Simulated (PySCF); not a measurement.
Gas-phase reaction: 4 MgBr + 2 HCl → 2 MgH + Cl₂ + 2 MgBr₂

Computed with PySCF and rigid-rotor harmonic-oscillator thermochemistry at 1 bar. 'Table' is the NASA 1993 thermochemical table (part measured, part estimated). After a fit of one offset per element over all species, the range-separated, M06-2X, PBE0/def2-QZVP and CCSD(T)/def2-TZVPP enthalpies, where run, lie to one side of the table for MgH (+41 kJ/mol): a fault of the table's entry, another state or a shared error of the levels is possible; this was not checked at source. † marks an energy on the PBE0/def2-TZVP geometry and frequencies; other levels use their own. MP2 freezes the core. 6-31G* has spherical d functions here. Open shells (unrestricted): MgBr (multiplicity 2), MgH (multiplicity 2); the rest are closed-shell singlets. For Mg the outer core is correlated in a valence basis, which is rough. Br: all electrons, no relativistic terms. MP2 isn't extrapolated to the basis-set limit. The table's entry may be an old estimate for MgBr, MgH, MgBr₂ (not checked at source).

```
level               ΔH°(298 K), kJ
------------------  --------------
table                         58.2
BLYP/def2-TZVP†               69.3
HF/6-31G*               (withheld)
HF/def2-TZVP†           (withheld)
MP2/def2-SVP†           (withheld)
MP2/def2-TZVPP†              120.0
PBE0/def2-SVP†          (withheld)
ωB97M-V/def2-TZVP†            52.7
ωB97X-V/def2-TZVP†            60.7
```

Q: What belongs in the gaps?

A: 
- HF/6-31G*, ΔH°(298 K), kJ: 171.7
- HF/def2-TZVP†, ΔH°(298 K), kJ: 173.7
- MP2/def2-SVP†, ΔH°(298 K), kJ: 129.3
- PBE0/def2-SVP†, ΔH°(298 K), kJ: 100.8
